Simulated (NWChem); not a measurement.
# C2H4BFO2; SMILES O=CCB(O)F

```xyz
10

O      0.1583    -2.4857     0.4467
C     -0.4047    -1.5676    -0.1062
C      0.2997    -0.4243    -0.8002
B      0.0739     0.9534    -0.0593
O      1.1066     1.7969     0.1671
F     -1.1620     1.2982     0.3429
H     -1.5157    -1.5068    -0.1178
H      1.3633    -0.6526    -0.9058
H     -0.1443    -0.3166    -1.8034
H      0.8223     2.6062     0.6216
```
Atoms are numbered in this order, from 1.

Results from NWChem. Pople sets run with spherical d functions. Structure relaxed at the B3LYP/6-31G* (spherical d) level. Vzz is the largest principal value of the second derivative of the potential at the nucleus (NWChem prints the opposite sign); η is the asymmetry. Non-relativistic.

| level | Vzz O1 (a.u.) | η O1 | Vzz B4 (a.u.) | η B4 | Vzz O5 (a.u.) | η O5 |
|---|---|---|---|---|---|---|
| Hartree-Fock/6-31G* | -2.101 | 0.44 | 0.364 | 0.64 | 1.332 | 0.21 |
| Hartree-Fock/def2-TZVP | -2.126 | 0.54 | 0.402 | 0.58 | 1.339 | 0.14 |
| PBE0/def2-TZVP | (withheld) | 0.55 | (withheld) | 0.61 | (withheld) | 0.08 |
| PBE0/def2-SVP | -1.975 | 0.47 | 0.311 | 0.68 | 1.274 | 0.10 |

Q: Fill in the missing entries.

A: 
- PBE0/def2-TZVP, Vzz O1 (a.u.): -1.957
- PBE0/def2-TZVP, Vzz B4 (a.u.): 0.349
- PBE0/def2-TZVP, Vzz O5 (a.u.): 1.245
